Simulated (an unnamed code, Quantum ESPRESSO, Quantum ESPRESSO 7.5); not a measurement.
# 1T-HgClI, 1 layer: biaxial strain by an ASE script

Aim: band edges, gap and stiffness of 1T-HgClI, 1 layer under biaxial strain.

Main program and level: Quantum ESPRESSO 7.5; plane-wave DFT, PBE, GBRV ultrasoft pseudopotentials (geometry by the unnamed code with PAW datasets; geometry under PBE).

## 1. Set-up

The cell holds 3 atoms: 1 I, 1 Hg and 1 Cl. Cell: a = 3.451 Å, b = 3.451 Å, c = 17.906 Å, α = 90.0°, β = 90.0°, γ = 120.0°. It derives from HgClI. Vacuum lies along c.

This sheet is a model structure: its symmetry is held, and its stability is not tested here.

## 2. Relaxation with the unnamed code

The geometry comes first, from a plane-wave PAW code, so that the later runs on this slab share one structure.

Contents of input.yaml:

```yaml
crystal:
  lattice:
    - [3.450814, 0.0, 0.0]
    - [-1.725407, 2.9884925877, 0.0]
    - [0.0, 0.0, 17.9056101198]
  atoms:
    - { symbol: I, position: [0.6666666667, 0.3333333333, 0.4188631356] }
    - { symbol: Hg, position: [0.0, 0.0, 0.5176299787] }
    - { symbol: Cl, position: [0.3333333333, 0.6666666667, 0.5811368644] }
kpoints:
  mp_grid: { grid: [12, 12, 1] }
hamiltonian:
  xc: pbe
scf:
  occupations: { method: fermi_dirac, width: 0.05 }
  convergence: { dr2_threshold: 1.0e-08 }
efield:
  axis: 3
  dipole_correction: true
  ramp_position: 0.97
  ramp_width: 0.04
relax:
  f_tol: 0.01
  cell: { fix: [c, alpha, beta] }
output:
  write_potential: true
  write_density: true
  volumetric_format: npy
```

Command:

```
> dft run input.yaml --threads 2 --pin off --max-ram 4096MiB --backend cpu --events-out ev --progress --plain --runs-dir out
```

Numbers of over 12 decimals in the logs are rounded to 6 here.

Log:

```text
Warning: relax.cell: scf.convergence.dr2_threshold = 1e-8 eV is looser than the 3e-10 eV advised for a relaxation that steers and ends on the stress (1e-10 eV for each atom of the cell: 3). What an SCF threshold leaves in a stress goes as its square root, and in the free energy as the threshold itself, and one threshold admits the most on a small cell: [figures from the program's tests cut] Set scf.convergence.dr2_threshold to 3e-10 eV or tighter. The threshold is an SCF's pass mark: one that does not reach it within its budget of iterations ends unconverged, or closes short of it on a stop that the run arms, and scf.convergence.dr2_threshold's page says what that costs each kind of run
Engine: dft, x86_64-unknown-linux-gnu
Pseudopotentials: kind: paw
Pseudopotential: I, paw, valence charge 17, recommended cutoff 420 eV (normal), I.paw
Pseudopotential: Hg, paw, valence charge 20, recommended cutoff 420 eV (normal), Hg.paw
Pseudopotential: Cl, paw, valence charge 7, recommended cutoff 420 eV (normal), Cl.paw
Functional definition: PBE
  parameter kappa = 0.804
  parameter beta = 0.066725
  exchange = pbe_x(kappa = kappa, mu = beta*pi^2/3)
  correlation = pbe_c(beta = beta)
Crystal: 3 atoms, lattice volume = 184.656 Å³
Basis set: ecut = 420 eV, 3563 PW (Γ), exchange–correlation on 48×48×240 points (8 copies of the dense FFT grid, shifted against one another)
Bands: 27, of which v1, the nominal top of the filled ones, is band 22 counted from 1 (21 counted from 0)
Symmetry: 6 space group operations
Space group: P3m1 (ITA 156), of the structure as read, at distance tolerance 5.7e-5 Å
k-points: 19 of 144 (time reversal used)
Non-local potential: I, projectors of the file, l = 0: 2, l = 1: 2, l = 2: 2, l = 3: 2
Non-local potential: Hg, projectors of the file, l = 0: 3, l = 1: 2, l = 2: 2, l = 3: 1
Non-local potential: Cl, projectors of the file, l = 0: 2, l = 1: 2, l = 2: 2
PAW form: soft (Blöchl's): semilocal exchange-correlation on the pseudo side does not see the compensation charge
PAW one-centre angular grid: I, 590 points (default); XC on 64 Gauss nodes
PAW one-centre angular grid: Hg, 590 points (default); XC on 64 Gauss nodes
PAW one-centre angular grid: Cl, 110 points (default); XC on 64 Gauss nodes
Initial density: superposition of atomic densities (neutral atoms: chi_scale 0, normalization atom), corrected by the library's trained network
Initial wavefunctions: pseudopotential atomic-orbital guess
Functional: x = pbe(κ = 0.804, μ = 0.219515), c = pbe(β = 0.066725)
SCF iter   1: F=—  HF=-22402.729786 eV  |F-HF|=—  |Δ(HF+E_count)|=         —  Δρ=3.03e-3  dr2=6.08e-2  ethr=1.77e-3  p=0.005 e·Å  D=5.20e-3 V/Å  ΔV_dip=-0.09 eV  dr2_dipole=1.24e-2  V_vac-E_F(+/−)=3.45/3.55 eV  ⟨swp⟩=11.8  Hψ=3209  notcnv=0
efield: sawtooth ramp at fractional position 0.9700 (set: `efield.ramp_position`, or a place that a band, a saddle search or an elastic batch's reference lends), width 0.0400; the density the first Hamiltonian is built on has a dipole p = 0.005 e·Å; the dipole correction subtracts the counter field D = 5.20e-3 V/Å, which shifts the + side's vacuum level by -0.09 eV against the − side's; the planar-averaged density in the ramp window peaks in size at 4.5e-5 e/Å³
preconditioner: auto → Resta (q_TF=auto, 2.148 Å⁻¹)  ε∞=2.2  [insulator: Δε(μ)=0.809 eV  Ē_g=12.583 eV  σ=0.050 eV  W_gap=1.00  n_scr=30 (ndim 8)  ℏωp=13.9 eV  f_vac=0.647  D(μ)=0.00/eV (n_scr^D=0)  ε∞_Penn≈2.2  vacuum switching on, ρ_ref=1.1e-2 e/Å³]
SCF iter   2: F=—  HF=-22402.725585 eV  |F-HF|=—  |Δ(HF+E_count)|=   4.20e-3  Δρ=1.84e-3  dr2=3.49e-2  ethr=1.38e-4  p=0.045 e·Å  D=4.37e-2 V/Å  ΔV_dip=-0.78 eV  dr2_dipole=9.03e-3  V_vac-E_F(+/−)=3.03/3.82 eV  ⟨swp⟩=4.0  Hψ=1152  notcnv=0  defer=8
SCF iter   3: F=—  HF=-22402.719948 eV  |F-HF|=—  |Δ(HF+E_count)|=   5.64e-3  Δρ=8.84e-4  dr2=1.64e-3  ethr=7.92e-5  p=0.026 e·Å  D=2.57e-2 V/Å  ΔV_dip=-0.46 eV  dr2_dipole=4.19e-5  V_vac-E_F(+/−)=3.19/3.65 eV  ⟨swp⟩=2.5  Hψ=658  notcnv=0  defer=8
SCF iter   4: F=—  HF=-22402.719958 eV  |F-HF|=—  |Δ(HF+E_count)|=   9.23e-6  Δρ=2.55e-4  dr2=1.22e-4  ethr=3.73e-6  p=0.030 e·Å  D=2.90e-2 V/Å  ΔV_dip=-0.52 eV  dr2_dipole=2.20e-6  V_vac-E_F(+/−)=3.11/3.63 eV  ⟨swp⟩=2.6  Hψ=842  notcnv=0  defer=8
SCF iter   5: F=—  HF=-22402.719994 eV  |F-HF|=—  |Δ(HF+E_count)|=   3.65e-5  Δρ=8.02e-5  dr2=1.07e-5  ethr=2.78e-7  p=0.030 e·Å  D=2.98e-2 V/Å  ΔV_dip=-0.53 eV  dr2_dipole=1.70e-7  V_vac-E_F(+/−)=3.10/3.63 eV  ⟨swp⟩=2.1  Hψ=851  notcnv=0  defer=8
SCF iter   6: F=—  HF=-22402.719999 eV  |F-HF|=—  |Δ(HF+E_count)|=   4.46e-6  Δρ=2.40e-5  dr2=1.90e-6  ethr=2.44e-8  p=0.031 e·Å  D=3.01e-2 V/Å  ΔV_dip=-0.54 eV  dr2_dipole=3.03e-7  V_vac-E_F(+/−)=3.09/3.63 eV  ⟨swp⟩=2.5  Hψ=943  notcnv=0  defer=8
SCF iter   7: F=—  HF=-22402.719930 eV  |F-HF|=—  |Δ(HF+E_count)|=   6.91e-5  Δρ=7.36e-6  dr2=1.08e-7  ethr=4.32e-9  p=0.031 e·Å  D=3.00e-2 V/Å  ΔV_dip=-0.54 eV  dr2_dipole=2.93e-9  V_vac-E_F(+/−)=3.09/3.63 eV  ⟨swp⟩=2.0  Hψ=727  notcnv=0  defer=8
SCF iter   8: F=-22402.719930 eV  HF=-22402.719930 eV  |F-HF|=5.96e-9  |Δ(HF+E_count)|=   1.02e-7  Δρ=1.63e-6  dr2=4.88e-9  ethr=2.27e-11  p=0.031 e·Å  D=3.00e-2 V/Å  ΔV_dip=-0.54 eV  dr2_dipole=2.83e-10  V_vac-E_F(+/−)=3.09/3.63 eV  ⟨swp⟩=8.6  Hψ=3817  notcnv=0
SCF 1 converged in 8 iterations: F = -22402.719930 eV  dr2 = 4.88e-9
  greatest PAW one-centre occupation: 1.000 electrons in one spin orbital (limit 2), on the Hg atom at site 1 (counted from 0), in its partial waves of l = 0
relax step   1: F+E_penalty+E_count = -22402.71992966 eV  Δ(F+E_penalty+E_count) = +0.000e0 eV  max|allowed force component| = 6.645e0 eV/Å  Δτ_max = 0.0000 Å  P = +18.010 GPa  Ω = 184.656 Å³  fix = [c, alpha, beta]  reactions: c +14.162 GPa  (8 SCF iters, accepted)
Crystal: 3 atoms, lattice volume = 194.351 Å³
Basis set: ecut = 420 eV, 3773 PW (Γ), exchange–correlation on 48×48×240 points (8 copies of the dense FFT grid, shifted against one another)
Initial density: handed on by an earlier stage of this run
Initial wavefunctions: those handed on with the density
iter 1 solved again at ethr=9.08e-5 eV; its pass at ethr=3.10e-3 eV (dr2=3.99e-2 eV) is discarded
SCF iter   1: F=—  HF=-22405.099195 eV  |F-HF|=—  |Δ(HF+E_count)|=         —  Δρ=5.01e-3  dr2=4.04e-2  ethr=9.08e-5  p=0.032 e·Å  D=3.00e-2 V/Å  ΔV_dip=-0.54 eV  dr2_dipole=1.69e-3  V_vac-E_F(+/−)=3.60/4.14 eV  ⟨swp⟩=1.8  Hψ=3451  notcnv=0
[...]
relax step  11: F+E_penalty+E_count = -22406.97989809 eV  Δ(F+E_penalty+E_count) = -6.703e-3 eV  max|allowed force component| = 3.192e-3 eV/Å  Δτ_max = 0.0310 Å  P = +0.021 GPa  Ω = 274.372 Å³  energy of the carried Pulay correction = -9.704e-4 eV  fix = [c, alpha, beta]  reactions: c +0.006 GPa  (7 SCF iters, accepted)
iter 1 solved again at ethr=4.68e-6 eV; its pass at ethr=3.10e-3 eV (dr2=2.06e-3 eV) is discarded
SCF iter   1: F=—  HF=-22406.965046 eV  |F-HF|=—  |Δ(HF+E_count)|=         —  Δρ=4.05e-4  dr2=1.48e-5  ethr=4.68e-6  p=-0.069 e·Å  D=-4.55e-2 V/Å  ΔV_dip=0.82 eV  dr2_dipole=3.74e-7  V_vac-E_F(+/−)=6.06/5.24 eV  ⟨swp⟩=3.1  Hψ=4086  notcnv=0
efield: sawtooth ramp at fractional position 0.9700 (set: `efield.ramp_position`, or a place that a band, a saddle search or an elastic batch's reference lends), width 0.0400; the density the first Hamiltonian is built on has a dipole p = -0.069 e·Å; the dipole correction subtracts the counter field D = -4.55e-2 V/Å, which shifts the + side's vacuum level by +0.82 eV against the − side's; the planar-averaged density in the ramp window peaks in size at 7.5e-6 e/Å³
eigensolver tolerance schedule: the retry pair's looser diagonalisation over-reported the residual by 138.09 of it (diagonalisation noise at 0.26 of the residual, at the tolerance the schedule requests for it); recorded, not acted on — ethr = c·dr2/N_el stays at c = 1.0e-1
preconditioner: auto → Resta (q_TF=auto, 2.011 Å⁻¹)  ε∞=2.1  [insulator: Δε(μ)=1.581 eV  Ē_g=10.680 eV  σ=0.050 eV  W_gap=1.00  n_scr=40 (ndim 8)  ℏωp=11.4 eV  f_vac=0.651  D(μ)=0.00/eV (n_scr^D=0)  ε∞_Penn≈2.1  vacuum switching on, ρ_ref=8.3e-3 e/Å³]
SCF iter   2: F=—  HF=-22406.975535 eV  |F-HF|=—  |Δ(HF+E_count)|=   1.05e-2  Δρ=2.03e-4  dr2=3.35e-6  ethr=3.37e-8  p=-0.069 e·Å  D=-4.53e-2 V/Å  ΔV_dip=0.81 eV  dr2_dipole=1.17e-7  V_vac-E_F(+/−)=6.06/5.25 eV  ⟨swp⟩=3.7  Hψ=1175  notcnv=0
SCF iter   3: F=—  HF=-22406.979818 eV  |F-HF|=—  |Δ(HF+E_count)|=   4.28e-3  Δρ=6.68e-5  dr2=1.35e-6  ethr=7.61e-9  p=-0.069 e·Å  D=-4.55e-2 V/Å  ΔV_dip=0.81 eV  dr2_dipole=7.16e-8  V_vac-E_F(+/−)=6.06/5.25 eV  ⟨swp⟩=3.1  Hψ=931  notcnv=0
SCF iter   4: F=—  HF=-22406.980579 eV  |F-HF|=—  |Δ(HF+E_count)|=   7.61e-4  Δρ=1.74e-5  dr2=9.23e-7  ethr=3.07e-9  p=-0.069 e·Å  D=-4.54e-2 V/Å  ΔV_dip=0.81 eV  dr2_dipole=3.19e-7  V_vac-E_F(+/−)=6.06/5.24 eV  ⟨swp⟩=2.4  Hψ=810  notcnv=0
SCF iter   5: F=—  HF=-22406.980645 eV  |F-HF|=—  |Δ(HF+E_count)|=   6.56e-5  Δρ=4.53e-6  dr2=5.26e-8  ethr=2.10e-9  p=-0.069 e·Å  D=-4.55e-2 V/Å  ΔV_dip=0.82 eV  dr2_dipole=3.49e-9  V_vac-E_F(+/−)=6.06/5.24 eV  ⟨swp⟩=2.0  Hψ=607  notcnv=0
iter 6 met the thresholds in force, and the SCF goes on: an eigenvalue changes by 3.96 meV, over its tolerance of 3.16 meV (output.eigenvalues, Limitations)
SCF iter   6: F=-22406.980652 eV  HF=-22406.980651 eV  |F-HF|=5.78e-7  |Δ(HF+E_count)|=   6.35e-6  Δρ=1.10e-6  dr2=3.31e-9  ethr=2.27e-11  p=-0.069 e·Å  D=-4.55e-2 V/Å  ΔV_dip=0.82 eV  dr2_dipole=2.34e-12  V_vac-E_F(+/−)=6.06/5.24 eV  ⟨swp⟩=11.2  Hψ=3744  notcnv=0
SCF iter   7: F=-22406.980652 eV  HF=-22406.980652 eV  |F-HF|=7.37e-9  |Δ(HF+E_count)|=   5.71e-7  Δρ=2.99e-7  dr2=2.96e-10  ethr=7.52e-12  p=-0.069 e·Å  D=-4.55e-2 V/Å  ΔV_dip=0.82 eV  dr2_dipole=1.49e-11  V_vac-E_F(+/−)=6.06/5.24 eV  ⟨swp⟩=8.4  Hψ=3283  notcnv=0
SCF 12 converged in 7 iterations: F = -22406.980652 eV  dr2 = 2.96e-10
relax step  12: F+E_penalty+E_count = -22406.98065160 eV  Δ(F+E_penalty+E_count) = -7.535e-4 eV  max|allowed force component| = 3.082e-3 eV/Å  Δτ_max = 0.0000 Å  P = +0.017 GPa  Ω = 274.372 Å³  fix = [c, alpha, beta]  reactions: c +0.003 GPa  stress off target by 2.44e-2 GPa on what of the cell is left free  SCF on the basis re-selected at this cell (its energy is not comparable with the rows above)  (7 SCF iters)
basis re-selected at this cell: Δ(F+E_penalty+E_count) = -7.535e-4 eV, ΔP = -0.004 GPa vs the last step (what re-selecting the basis moved, of the pressure what is left beyond the Pulay correction that the steps carried, after the strain that the cell walked since its last selection, with what the two solves' SCF thresholds leave and, on support functions, any second-order correction that the steps lacked; it is no m [...]
WARN: The output density's exchange-correlation potential varies sharply where the density is thin. Do not read a vacuum level from v_tot or v_xc, or from such a field of the output density. On a cell that repeats whose density bears no net charge and no dipole along the vacuum's axis use v_es (v_loc + v_h of the components); under efield.dipole_correction with no amplitude use v_es + v_field, which holds any externa [...]
SCF converged after 7 iterations
an eigenvalue changed by more than its tolerance at an iteration that met the thresholds in force, so the SCF went on 1 time: the last check found none over its tolerance
Free energy (F): -22406.980652 eV
Harris-Foulkes:  -22406.980652 eV  (|F-HF|=7.37e-9)
Internal energy: -22406.980652 eV  (E = F + TS)
E sigma→0 (E₀):  -22406.980652 eV
Entropy (-TS):   -0.000000 eV (-0.000 meV/atom)
Fermi energy:    -1.418570 eV
Dipole field:    D = -0.045551 V/Å  (p = -0.069067 e·Å, saw-weighted, corrected)
Work function:   Φ+ = 6.0588 eV   Φ− = 5.2432 eV
Levels:          The Fermi level and band energies are counted from a zero that moves with the ramp; work functions are not
--- Per-component energies (eV) ---
  E_band       = -1268.689192
  E_kinetic    = 949.920979
  E_local      = -24859.525001  (includes V_loc(G=0)·N_el)
  E_nonlocal   = 12.168815
  E_hartree    = 11995.607251
  E_xc         = -453.019466
  E_vxc        = -509.401171  (∫ρ·V_xc dr)
  E_paw        = -15419.498733  (= ΣΔE_a)
  E_vpaw       = -852.970122  (= ΣTr[D̂ρ^β])
  E_aug_tail   = 0.001033  (compensation charges beyond the density's cutoff)
  E_efield     = 0.001573  (sawtooth field / dipole correction)
  E_vefield    = -0.097433  (∫n·V_field dr)
  E_ewald      = 5367.362897
  E_smearing   = -0.000000  (= −TS)
  E_closure    = 0.000000  (closes the sum)
  Σ components = -22406.980652   (vs F -22406.980652, Δ=0.00e0)
--- Forces (eV/Å), atoms counted from 1 ---
  atom   1  I     -0.00000000    -0.00000000    -0.00012927
  atom   2  Hg    -0.00000000    -0.00000000    -0.00296234
  atom   3  Cl     0.00000000     0.00000000     0.00307704
  max |Σ_I F_I| component: 1.46e-5 eV/Å
--- Stress (GPa, compression-positive) ---
        0.024415      -0.000000       0.000000
       -0.000000       0.024415       0.000000
        0.000000       0.000000       0.002535
  P = ⅓ Tr σ = 0.0171 GPa (0.171 kbar)
--- Band table (eV; the first three rows and the last of 19) ---
  k-point 0: bands = [... 18 lower, -3.7146, -3.5671, -2.2349, -2.2349, -0.6501, 2.4471, 3.4920, 4.2751, ... 1 higher]
  k-point 1: bands = [... 18 lower, -3.7476, -3.5390, -2.4830, -2.2724, -0.4982, 2.6917, 3.4920, 4.2541, ... 1 higher]
  k-point 2: bands = [... 18 lower, -3.8451, -3.4833, -2.9830, -2.3620, -0.2406, 3.0281, 3.5542, 4.3133, ... 1 higher]
  k-point 18: bands = [... 18 lower, -4.6437, -4.4996, -3.2641, -2.8018, -0.1008, 3.9623, 4.6354, 5.2020, ... 1 higher]
--- Relaxed structure (10 steps of the walk, 10 accepted, 2 SCFs on fresh bases) ---
  F+E_penalty+E_count = -22406.98065160 eV   max|allowed force component| = 3.082e-3 eV/Å   (the final SCF, on the basis selected at the relaxed cell)
  cell:  # Å, volume = 274.3720 Å³
    - [4.206394, 0, 0]
    - [-2.103197, 3.642844, 0]
    - [0, 0, 17.9056101198]
  atoms:
    - { symbol: I, position: [0.666667, 0.333333, 0.413863] }
    - { symbol: Hg, position: [-2.4170025138380777e-18, 0, 0.513434] }
    - { symbol: Cl, position: [0.333333, 0.666667, 0.590333] }
```

The job ended after 39 s (2 threads of Intel Xeon 6975P-C (Granite Rapids), shared host; peak memory 0.58 GiB; 74 s of CPU time).

Relaxation path:

| step | energy less that of the first step (eV) | largest force component (eV/Å) | pressure (GPa) | volume (Å³) |
| --- | --- | --- | --- | --- |
| 1 | 0.0000 | 6.6449 | 18.01 | 184.66 |
| 2 | -2.3700 | 3.4432 | 9.18 | 194.35 |
| 3 | -3.5220 | 1.4541 | 4.29 | 213.22 |
| 4 | -4.0006 | 0.5167 | 1.75 | 233.24 |
| 5 | -4.1522 | 0.1718 | 0.26 | 253.87 |
| 6 | -4.1571 | 0.0849 | -0.03 | 257.03 |
| 7 | -4.1576 | 0.0407 | -0.05 | 256.87 |
| 8 | -4.1578 | 0.0002 | -0.03 | 256.70 |
| 9* | -4.2238 | 0.0017 | 0.45 | 256.70 |
| 10 | -4.2533 | 0.0061 | 0.18 | 266.83 |
| 11 | -4.2600 | 0.0032 | 0.02 | 274.37 |
| 12* | -4.2607 | 0.0031 | 0.02 | 274.37 |

Relaxation steps marked * repeat the geometry before them on a plane-wave basis chosen anew for their cell, so energy and pressure can jump there.

Forces are held to the 6 operations that the run works with; a distortion that breaks them can't arise in this run.

| cell as run | before | after | change |
| --- | --- | --- | --- |
| a (Å) | 3.451 | 4.206 | +21.9 % |
| b (Å) | 3.451 | 4.206 | +21.9 % |

The atoms that moved most (Å, along periodic axes as changes of fractional coordinates times the final cell, across vacuum about the mean position):

| atom | dx | dy | dz | length |
| --- | --- | --- | --- | --- |
| Cl3 | 0.000 | 0.000 | 0.165 | 0.165 |
| I1 | 0.000 | 0.000 | -0.090 | 0.090 |
| Hg2 | 0.000 | 0.000 | -0.075 | 0.075 |

Final coordinates:

```
I Hg Cl
1.0
     4.20639    0.00000    0.00000
    -2.10320    3.64284    0.00000
     0.00000    0.00000   17.90561
I Hg Cl
1 1 1
Direct
  0.66667 0.33333 0.41386
  0.00000 0.00000 0.51343
  0.33333 0.66667 0.59033
```

This step gave:

```
free energy                                                      : -22406.9807 eV
Fermi energy                                                     : -1.419 eV
gap by band count                                                : 1.585 eV
symmetry operations                                              : 6
dipole along the normal                                          : -0.06907 e·Å
vacuum level at the upper face over a Fermi level inside the gap : 6.059 eV
vacuum level at the lower face over a Fermi level inside the gap : 5.243 eV
```

(Part 1 of 2 ends here.)

[Logs are printed without paths, hosts, clocks, repeated set-up lines and the standing remarks that a program may print on its own settings, such as how far it seeks lower states.]

[Hosts, paths, dates, database ids (printed as entryN), source tags and the programs' standing remarks are cut or masked in the printed files.]

[Maps of the electrostatic potential energy from the unnamed code leave out the sawtooth potential of an applied field or a dipole correction, so their vacuum need not be flat; planar profiles and work functions include it.]
